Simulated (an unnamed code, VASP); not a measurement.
# SnTe: VASP beside the unnamed code

One calculation is typed for both programs; each brings its own data sets. How far apart do they land? The cell is taken from a series of runs on this material, whose earlier steps may have relaxed, scaled, displaced or heated it; both programs get it as it stands.

Method: plane waves, with VASP 6.6.1 beside it; PBEsol, in the unnamed code.

## 1. Starting point

It takes space group Fm-3m (No. 225, cubic). The conventional cell has a = 6.300 Å, b = 6.300 Å, c = 6.300 Å, α = 90.00°, β = 90.00°, γ = 90.00°. Nearest to Te lie 6 Sn at 3.15 Å. Nearest to Sn lie 6 Te at 3.15 Å. Farther neighbours and most contacts between anions are not listed.

As a file:

```cif
data_structure
_symmetry_space_group_name_H-M 'Fm-3m'
_symmetry_Int_Tables_number 225
_cell_length_a 6.3000
_cell_length_b 6.3000
_cell_length_c 6.3000
_cell_angle_alpha 90.000
_cell_angle_beta 90.000
_cell_angle_gamma 90.000
_cell_volume 250.05
loop_
_atom_site_label
_atom_site_type_symbol
_atom_site_symmetry_multiplicity
_atom_site_Wyckoff_symbol
_atom_site_fract_x
_atom_site_fract_y
_atom_site_fract_z
_atom_site_occupancy
Te1 Te 4 b 0.00000 0.00000 0.50000 1
Sn1 Sn 4 a 0.00000 0.00000 0.00000 1
```

## 2. VASP: relaxation of cell and atoms, PBEsol

The relaxed volume is the usual yardstick between codes: in a stiff, nearly cubic crystal its relative difference is about their pressure difference at one cell divided by the bulk modulus.

Lines of VASP's logs that name or quote its potential files are left out.

Contents of INCAR:

```
SYSTEM = SnTe
PREC = Accurate
ENCUT = 500
EDIFF = 1E-07
NELM = 120
ISMEAR = -1
SIGMA = 0.02
LREAL = .FALSE.
ALGO = Normal
GGA = PS
NBANDS = 99
LORBIT = 11
LWAVE = .FALSE.
LCHARG = .FALSE.
ISIF = 3
IBRION = 2
NSW = 80
EDIFFG = -0.005
LASPH = .TRUE.
GGA_COMPAT = .FALSE.
NELMIN = 4
EFERMI = MIDGAP
KPAR = 4
```

Contents of POSCAR:

```
SnTe
1.0
    0.0000000000      6.3000000000      6.3000000000
    6.3000000000      0.0000000000      6.3000000000
    6.3000000000      6.3000000000      0.0000000000
Te Sn
8 8
Direct
    0.2500000000      0.2500000000      0.2500000000
    0.2500000000      0.2500000000      0.7500000000
    0.2500000000      0.7500000000      0.2500000000
    0.2500000000      0.7500000000      0.7500000000
    0.7500000000      0.2500000000      0.2500000000
    0.7500000000      0.2500000000      0.7500000000
    0.7500000000      0.7500000000      0.2500000000
    0.7500000000      0.7500000000      0.7500000000
    0.0000000000      0.0000000000      0.0000000000
    0.0000000000      0.0000000000      0.5000000000
    0.0000000000      0.5000000000      0.0000000000
    0.0000000000      0.5000000000      0.5000000000
    0.5000000000      0.0000000000      0.0000000000
    0.5000000000      0.0000000000      0.5000000000
    0.5000000000      0.5000000000      0.0000000000
    0.5000000000      0.5000000000      0.5000000000
```

Contents of KPOINTS:

```
Automatic mesh
0
Gamma
4 4 4
0 0 0
```

PAW data sets: Te and Sn_d (PBE family, release 64).

Run with:

```
mpirun -np 4 vasp_std
```

Numbers of over 12 decimals in the logs are rounded to 6 here.

Log:

```text
[banner, memory and clock lines left out]
running    4 mpi-ranks, on    1 nodes
 distrk:  each k-point on    1 cores,    4 groups
 distr:  one band on    1 cores,    1 groups

 POSCAR found type information on POSCAR TeSn
 POSCAR found :  2 types and      16 ions
|                                                                             |
|               ----> ADVICE to this user running VASP <----                  |
|                                                                             |
|     You enforced a specific xc type in the INCAR file but a different       |
|     [... a line on the potential file left out ...]
|     I HOPE YOU KNOW WHAT YOU ARE DOING!                                     |
|                                                                             |

 LDA part: xc-table for (Slater+PW92), standard interpolation
 POSCAR, INCAR and KPOINTS ok, starting setup
 FFT: planning ... GRIDC
 FFT: planning ... GRID_SOFT
 FFT: planning ... GRID
 WAVECAR not read
 entering main loop
       N       E                     dE             d eps       ncg     rms          rms(c)
DAV:   1     0.177275298100E+04    0.17728E+04   -0.66473E+04  1656   0.189E+03
DAV:   2     0.272155969936E+03   -0.15006E+04   -0.14580E+04  1584   0.559E+02
DAV:   3    -0.383985181582E+02   -0.31055E+03   -0.29516E+03  1787   0.205E+02
DAV:   4    -0.659502489211E+02   -0.27552E+02   -0.26769E+02  1877   0.594E+01
DAV:   5    -0.671146123430E+02   -0.11644E+01   -0.11566E+01  1992   0.125E+01    0.131E+01
DAV:   6    -0.667209250973E+02    0.39369E+00   -0.10243E+00  2069   0.401E+00    0.919E+00
DAV:   7    -0.667254720587E+02   -0.45470E-02   -0.64131E-01  1856   0.246E+00    0.875E-01
DAV:   8    -0.667009017951E+02    0.24570E-01   -0.11668E-01  1832   0.136E+00    0.995E-01
DAV:   9    -0.667022083354E+02   -0.13065E-02   -0.97919E-03  2088   0.264E-01    0.142E-01
DAV:  10    -0.667019623083E+02    0.24603E-03   -0.14826E-03  2040   0.154E-01    0.107E-01
DAV:  11    -0.667019827731E+02   -0.20465E-04   -0.16362E-04  1880   0.350E-02    0.694E-02
DAV:  12    -0.667019819918E+02    0.78131E-06   -0.24380E-05  2048   0.219E-02    0.378E-02
DAV:  13    -0.667019829803E+02   -0.98846E-06   -0.22752E-06  1456   0.396E-03    0.143E-03
DAV:  14    -0.667019832718E+02   -0.29155E-06   -0.53956E-07  1528   0.315E-03    0.400E-03
DAV:  15    -0.667019829576E+02    0.31426E-06   -0.73222E-08   976   0.133E-03    0.617E-04
DAV:  16    -0.667019829161E+02    0.41480E-07   -0.29012E-08   960   0.653E-04
   1 F= -.66701983E+02 E0= -.66701680E+02  d E =-.667020E+02
 curvature:   0.00 expect dE= 0.000E+00 dE for cont linesearch  0.000E+00
 trial: gam= 0.00000 g(F)=  0.260E-57 g(S)=  0.545E-02 ort = 0.000E+00 (trialstep = 0.100E+01)
 search vector abs. value=  0.545E-02
 bond charge predicted
       N       E                     dE             d eps       ncg     rms          rms(c)
DAV:   1    -0.667690708192E+02   -0.67088E-01   -0.14956E+00  2044   0.795E+00    0.155E+00
DAV:   2    -0.667170260037E+02    0.52045E-01   -0.94685E-02  2015   0.208E+00    0.643E-01
DAV:   3    -0.667047690864E+02    0.12257E-01   -0.28251E-02  2074   0.104E+00    0.174E-01
DAV:   4    -0.667039328482E+02    0.83624E-03   -0.17389E-03  2146   0.195E-01    0.125E-01
DAV:   5    -0.667037851751E+02    0.14767E-03   -0.12920E-04  2143   0.451E-02    0.378E-02
DAV:   6    -0.667037805160E+02    0.46591E-05   -0.37254E-05  1757   0.429E-02    0.931E-03
DAV:   7    -0.667037797362E+02    0.77982E-06   -0.11812E-06  1730   0.551E-03    0.470E-03
DAV:   8    -0.667037789279E+02    0.80829E-06   -0.37494E-07  1348   0.211E-03    0.333E-03
DAV:   9    -0.667037791947E+02   -0.26674E-06   -0.65694E-08   895   0.137E-03    0.929E-04
DAV:  10    -0.667037790639E+02    0.13071E-06   -0.21804E-08   897   0.784E-04    0.308E-04
DAV:  11    -0.667037790875E+02   -0.23585E-07   -0.12663E-08   886   0.847E-04
   2 F= -.66703779E+02 E0= -.66703577E+02  d E =-.179617E-02
 trial-energy change:   -0.001796  1 .order   -0.001819   -0.005452    0.001813
 step:   0.7468(harm=  0.7504)  dis= 0.00000  next Energy=   -66.704009 (dE=-0.203E-02)
 bond charge predicted
       N       E                     dE             d eps       ncg     rms          rms(c)
DAV:   1    -0.667082050708E+02   -0.44260E-02   -0.96734E-02  2041   0.204E+00    0.392E-01
DAV:   2    -0.667048959902E+02    0.33091E-02   -0.59803E-03  2012   0.524E-01    0.163E-01
DAV:   3    -0.667040965554E+02    0.79943E-03   -0.18596E-03  2071   0.266E-01    0.442E-02
DAV:   4    -0.667040323559E+02    0.64200E-04   -0.10705E-04  2135   0.477E-02    0.314E-02
DAV:   5    -0.667040152639E+02    0.17092E-04   -0.85682E-06  2111   0.127E-02    0.101E-02
DAV:   6    -0.667040119137E+02    0.33501E-05   -0.34277E-06  1796   0.129E-02    0.326E-03
DAV:   7    -0.667040121449E+02   -0.23114E-06   -0.10103E-07   861   0.186E-03    0.133E-03
DAV:   8    -0.667040123671E+02   -0.22224E-06   -0.40686E-08   861   0.745E-04    0.410E-04
DAV:   9    -0.667040123557E+02    0.11383E-07   -0.94004E-09   861   0.617E-04
   3 F= -.66704012E+02 E0= -.66703788E+02  d E =-.202944E-02
 curvature:  -0.38 expect dE=-0.904E-07 dE for cont linesearch -0.904E-07
 trial: gam=-0.00661 g(F)=  0.344E-57 g(S)=  0.241E-06 ort = 0.363E-04 (trialstep = 0.949E+00)
 search vector abs. value=  0.111E-09
 reached required accuracy - stopping structural energy minimisation
```

OUTCAR, selected parts (step 2):

```text
ion  position               nearest neighbor table
   1  0.250  0.250  0.250-  10 3.15  11 3.15  12 3.15  13 3.15  14 3.15  15 3.15
   2  0.250  0.250  0.750-   9 3.15  11 3.15  12 3.15  13 3.15  14 3.15  16 3.15
   3  0.250  0.750  0.250-   9 3.15  10 3.15  12 3.15  13 3.15  15 3.15  16 3.15
   4  0.250  0.750  0.750-   9 3.15  10 3.15  11 3.15  14 3.15  15 3.15  16 3.15
   5  0.750  0.250  0.250-   9 3.15  10 3.15  11 3.15  14 3.15  15 3.15  16 3.15
   6  0.750  0.250  0.750-   9 3.15  10 3.15  12 3.15  13 3.15  15 3.15  16 3.15
   7  0.750  0.750  0.250-   9 3.15  11 3.15  12 3.15  13 3.15  14 3.15  16 3.15
   8  0.750  0.750  0.750-  10 3.15  11 3.15  12 3.15  13 3.15  14 3.15  15 3.15
   9  0.000  0.000  0.000-   2 3.15   3 3.15   4 3.15   5 3.15   6 3.15   7 3.15
  10  0.000  0.000  0.500-   1 3.15   3 3.15   4 3.15   5 3.15   6 3.15   8 3.15
  11  0.000  0.500  0.000-   1 3.15   2 3.15   4 3.15   5 3.15   7 3.15   8 3.15
  12  0.000  0.500  0.500-   1 3.15   2 3.15   3 3.15   6 3.15   7 3.15   8 3.15
  13  0.500  0.000  0.000-   1 3.15   2 3.15   3 3.15   6 3.15   7 3.15   8 3.15
  14  0.500  0.000  0.500-   1 3.15   2 3.15   4 3.15   5 3.15   7 3.15   8 3.15
  15  0.500  0.500  0.000-   1 3.15   3 3.15   4 3.15   5 3.15   6 3.15   8 3.15
  16  0.500  0.500  0.500-   2 3.15   3 3.15   4 3.15   5 3.15   6 3.15   7 3.15

  LATTYP: Found a face centered cubic cell.
 ALAT       =    12.6000000000

 Subroutine GETGRP returns: Found 48 space group operations
 (whereof 48 operations were pure point group operations)

The static configuration has the point symmetry O_h .

 Found      8 irreducible k-points:

   k-points           NKPTS =      8   k-points in BZ     NKDIM =      8   number of bands    NBANDS=     99

   dimension x,y,z NGX =    70 NGY =   70 NGZ =   70
   dimension x,y,z NGXF=   140 NGYF=  140 NGZF=  140

   ENCUT  =  500.0 eV  36.75 Ry    6.06 a.u.  16.24 16.24 16.24*2*pi/ulx,y,z

   NELECT =     160.0000    total number of electrons

 k-points in reciprocal lattice and weights: Automatic mesh
   0.00000000  0.00000000  0.00000000       0.016
   0.25000000  0.00000000  0.00000000       0.125
   0.50000000  0.00000000  0.00000000       0.062
   0.25000000  0.25000000  0.00000000       0.094
   0.50000000  0.25000000  0.00000000       0.375
  -0.25000000  0.25000000  0.00000000       0.188
   0.50000000  0.50000000  0.00000000       0.047
  -0.25000000  0.50000000  0.25000000       0.094

 average (electrostatic) potential at core
       1 -87.6386       2 -87.6386       3 -87.6386       4 -87.6386       5 -87.6386
       6 -87.6386       7 -87.6386       8 -87.6386       9-100.3426      10-100.3426
      11-100.3426      12-100.3426      13-100.3426      14-100.3426      15-100.3426
      16-100.3426

 E-fermi :   6.9044

 k-point     1 :       0.0000    0.0000    0.0000
  band No.  band energies     occupation
    ...
     76       5.0709      2.00000
     77       6.8243      1.96426
     78       6.8243      1.96426
     79       6.8243      1.96426
     80       6.8243      1.96426
     81       6.9846      0.03574
     82       6.9846      0.03574
     83       6.9846      0.03574
     84       6.9846      0.03574
     85       7.2171      0.00000
    ...

 k-point     2 :       0.2500    0.0000    0.0000
  band No.  band energies     occupation
    ...
     76       5.2322      2.00000
     77       5.5653      2.00000
     78       5.5653      2.00000
     79       5.5653      2.00000
     80       6.4096      2.00000
     81       7.5630      0.00000
     82       7.5630      0.00000
     83       7.5781      0.00000
     84       7.9159      0.00000
     85       7.9159      0.00000
    ...

 k-point     3 :       0.5000    0.0000    0.0000
  band No.  band energies     occupation
    ...
     76       4.8370      2.00000
     77       4.8370      2.00000
     78       4.8370      2.00000
     79       5.9191      2.00000
     80       5.9191      2.00000
     81       8.4319      0.00000
     82       8.4319      0.00000
     83       8.4319      0.00000
     84       8.4319      0.00000
     85       8.4863      0.00000
    ...

  Total       -0.0051625     -0.0051625     -0.0051625      0.0000000      0.0000000      0.0000000
  in kB       -0.0166264     -0.0166264     -0.0166264      0.0000000      0.0000000      0.0000000
  external PRESSURE =      -0.0166264 kB  Pullay stress =       0.0000000 kB

  energy-cutoff  :      500.00
  volume of cell :      497.48
      direct lattice vectors                 reciprocal lattice vectors
    -0.000000000  6.288986666  6.288986666    -0.079504064  0.079504064  0.079504064
     6.288986666  0.000000000  6.288986666     0.079504064 -0.079504064  0.079504064
     6.288986666  6.288986666 -0.000000000     0.079504064  0.079504064 -0.079504064

 POSITION                                       TOTAL-FORCE (eV/Angst)
 -----------------------------------------------------------------------------------
      3.14449      3.14449      3.14449         0.000000     -0.000000      0.000000
      6.28899      6.28899      3.14449        -0.000000     -0.000000     -0.000000
      6.28899      3.14449      6.28899        -0.000000      0.000000     -0.000000
      9.43348      6.28899      6.28899        -0.000000      0.000000      0.000000
      3.14449      6.28899      6.28899        -0.000000     -0.000000     -0.000000
      6.28899      9.43348      6.28899         0.000000     -0.000000     -0.000000
      6.28899      6.28899      9.43348        -0.000000      0.000000     -0.000000
      9.43348      9.43348      9.43348        -0.000000     -0.000000      0.000000
     -0.00000      0.00000      0.00000        -0.000000      0.000000     -0.000000
      3.14449      3.14449     -0.00000        -0.000000      0.000000      0.000000
      3.14449      0.00000      3.14449         0.000000     -0.000000     -0.000000
      6.28899      3.14449      3.14449         0.000000     -0.000000     -0.000000
     -0.00000      3.14449      3.14449         0.000000     -0.000000      0.000000
      3.14449      6.28899      3.14449         0.000000      0.000000      0.000000
      3.14449      3.14449      6.28899         0.000000     -0.000000     -0.000000
      6.28899      6.28899      6.28899        -0.000000      0.000000      0.000000
 -----------------------------------------------------------------------------------
    total drift:                               -0.000000      0.000000     -0.000000

  FREE ENERGIE OF THE ION-ELECTRON SYSTEM (eV)
  ---------------------------------------------------
  free  energy   TOTEN  =       -66.7040123557 eV

  energy  without entropy=      -66.7035641846  energy(sigma->0) =      -66.70378827

 reached required accuracy - stopping structural energy minimisation

 total charge
# of ion       s       p       d       tot
------------------------------------------
    1        1.386   1.955   0.031   3.372
    2        1.386   1.955   0.031   3.372
    3        1.386   1.955   0.031   3.372
    4        1.386   1.955   0.031   3.372
    5        1.386   1.955   0.031   3.372
    6        1.386   1.955   0.031   3.372
    7        1.386   1.955   0.031   3.372
    8        1.386   1.955   0.031   3.372
    9        1.359   0.746   9.987  12.093
   10        1.359   0.746   9.987  12.093
   11        1.359   0.746   9.987  12.093
   12        1.359   0.746   9.987  12.093
   13        1.359   0.746   9.987  12.093
   14        1.359   0.746   9.987  12.093
   15        1.359   0.746   9.987  12.093
   16        1.359   0.746   9.987  12.093
--------------------------------------------------
tot         21.962  21.612  80.144 123.717

[... 3 further parts left out ...]
```

CONTCAR:

```
SnTe
   1.00000000000000
    -0.0000000000000000    6.2889866664287464    6.2889866664287464
     6.2889866664287464    0.0000000000000000    6.2889866664287464
     6.2889866664287464    6.2889866664287464   -0.0000000000000000
  Te              Sn
     8     8
Direct
     0.2500000000000000    0.2500000000000000    0.2500000000000000
     0.2500000000000000    0.2500000000000000    0.7500000000000000
     0.2500000000000000    0.7500000000000000    0.2500000000000000
     0.2500000000000000    0.7500000000000000    0.7500000000000000
     0.7500000000000000    0.2500000000000000    0.2500000000000000
     0.7500000000000000    0.2500000000000000    0.7500000000000000
     0.7500000000000000    0.7500000000000000    0.2500000000000000
     0.7500000000000000    0.7500000000000000    0.7500000000000000
     0.0000000000000000    0.0000000000000000    0.0000000000000000
     0.0000000000000000    0.0000000000000000    0.5000000000000000
     0.0000000000000000    0.5000000000000000    0.0000000000000000
     0.0000000000000000    0.5000000000000000    0.5000000000000000
     0.5000000000000000    0.0000000000000000    0.0000000000000000
     0.5000000000000000    0.0000000000000000    0.5000000000000000
     0.5000000000000000    0.5000000000000000    0.0000000000000000
     0.5000000000000000    0.5000000000000000    0.5000000000000000
```

[end of part 1 of 2]

[Lines on the potential files, build, host, timing and source positions are cut from VASP's logs without a mark.]

[Logs are printed without paths, hosts, clocks, repeated set-up lines and the standing remarks that a program may print on its own settings, such as how far it seeks lower states.]

[Hosts, paths, dates, database ids (printed as entryN), source tags and the programs' standing remarks are cut or masked in the printed files.]

[VASP runs that did not converge can be left out without a line of their own.]
